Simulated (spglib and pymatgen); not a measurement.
Simulated powder pattern, Co Kα, λ = 1.79026 Å (kinematic, ideal powder, no thermal factors, no anomalous dispersion; the 14 strongest lines at most, above 1 %, up to 2θ = 90°):

```json
[
 {"2θ (°)": "10.19", "I/Imax (%)": "23"},
 {"2θ (°)": "17.23", "I/Imax (%)": "40"},
 {"2θ (°)": "20.47", "I/Imax (%)": "29"},
 {"2θ (°)": "28.94", "I/Imax (%)": "100"},
 {"2θ (°)": "30.91", "I/Imax (%)": "72"},
 {"2θ (°)": "34.44", "I/Imax (%)": "37"},
 {"2θ (°)": "38.24", "I/Imax (%)": "17"},
 {"2θ (°)": "38.32", "I/Imax (%)": "23"},
 {"2θ (°)": "41.57", "I/Imax (%)": "14"},
 {"2θ (°)": "52.39", "I/Imax (%)": "31"},
 {"2θ (°)": "52.74", "I/Imax (%)": "28"},
 {"2θ (°)": "56.95", "I/Imax (%)": "35"},
 {"2θ (°)": "69.16", "I/Imax (%)": "22"},
 {"2θ (°)": "81.04", "I/Imax (%)": "14"}
]
```

### Question
Pick the candidate that matches the pattern.
(A) V6O13, P2₁/c (No. 14), a = 10.2590 Å, b = 3.7551 Å, c = 12.1682 Å, α = γ = 90.00°, β = 100.84°
(B) V6O13, Fmmm (No. 69), a = 3.7653 Å, b = 12.0210 Å, c = 20.1009 Å, α = β = γ = 90.00°
(C) V6O13, Pc (No. 7), a = 10.2529 Å, b = 3.7529 Å, c = 12.2240 Å, α = γ = 90.00°, β = 100.82°
(D) V6O13, C2/m (No. 12), a = 11.9102 Å, b = 3.6685 Å, c = 10.1182 Å, α = γ = 90.00°, β = 100.73°

### Answer
A, V6O13, P2₁/c (No. 14), a = 10.2590 Å, b = 3.7551 Å, c = 12.1682 Å, α = γ = 90.00°, β = 100.84°

Other candidates: V6O13, DFT-relaxed, Materials Project mp-18896; V6O13, DFT-relaxed, Materials Project mp-554064; V6O13, DFT-relaxed, Materials Project mp-1196958.

Coordinates from mp-1201338 of the Materials Project (computed, not measured). Worked out with spglib and pymatgen to 0.01 Å.
